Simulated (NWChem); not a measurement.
```csv
,SMILES,formula,geometry optimised at
A,[SiH3]O[SeH],SiH4SeO,PBE0/def2-SVP
B,[Br][Ga]([F])[NH2],GaNH2BrF,PBE0/def2-SVP
C,C[S][AlH][OH],CH5AlOS,PBE0/def2-SVP
D,CSC=O,C2H4OS,PBE-D3(BJ)/def2-SVP
```

Problem. Rank by dipole moment, lowest first, as NWChem gives it at B3LYP/STO-3G. Flexible species stand in one conformer each, which need not be the lowest.

Solution. D (1.07 D), A (1.34 D), C (1.96 D), B (2.57 D)
